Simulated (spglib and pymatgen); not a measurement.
Space group Fm-3m (No. 225); a = 9.191 Å, b = 9.191 Å, c = 9.191 Å, α = 90.00°, β = 90.00°, γ = 90.00°

```
atom  site  symmetry       x       y       z
----  ----  --------  ------  ------  ------
Rb      8c      -43m  0.2500  0.2500  0.2500
Tl      4b      m-3m  0.5000  0.5000  0.5000
Ga      4a      m-3m  0.0000  0.0000  0.0000
F      24e      4m.m  0.0000  0.0000  0.2103
```

Q: Generate every atomic position in the conventional cell.

A: 40 atoms, in fractional coordinates:

```csv
atom,x,y,z
Rb,0.2500,0.2500,0.2500
Rb,0.2500,0.2500,0.7500
Rb,0.2500,0.7500,0.2500
Rb,0.2500,0.7500,0.7500
Rb,0.7500,0.2500,0.2500
Rb,0.7500,0.2500,0.7500
Rb,0.7500,0.7500,0.2500
Rb,0.7500,0.7500,0.7500
Tl,0.0000,0.0000,0.5000
Tl,0.0000,0.5000,0.0000
Tl,0.5000,0.0000,0.0000
Tl,0.5000,0.5000,0.5000
Ga,0.0000,0.0000,0.0000
Ga,0.0000,0.5000,0.5000
Ga,0.5000,0.0000,0.5000
Ga,0.5000,0.5000,0.0000
F,0.0000,0.0000,0.2103
F,0.0000,0.0000,0.7897
F,0.0000,0.2103,0.0000
F,0.0000,0.2897,0.5000
F,0.0000,0.5000,0.2897
F,0.0000,0.5000,0.7103
F,0.0000,0.7103,0.5000
F,0.0000,0.7897,0.0000
F,0.2103,0.0000,0.0000
F,0.2103,0.5000,0.5000
F,0.2897,0.0000,0.5000
F,0.2897,0.5000,0.0000
F,0.5000,0.0000,0.2897
F,0.5000,0.0000,0.7103
F,0.5000,0.2103,0.5000
F,0.5000,0.2897,0.0000
F,0.5000,0.5000,0.2103
F,0.5000,0.5000,0.7897
F,0.5000,0.7103,0.0000
F,0.5000,0.7897,0.5000
F,0.7103,0.0000,0.5000
F,0.7103,0.5000,0.0000
F,0.7897,0.0000,0.0000
F,0.7897,0.5000,0.5000
```

Coordinates from mp-989565 of the Materials Project (computed, not measured). (spglib and pymatgen; tolerance 0.01 Å.)
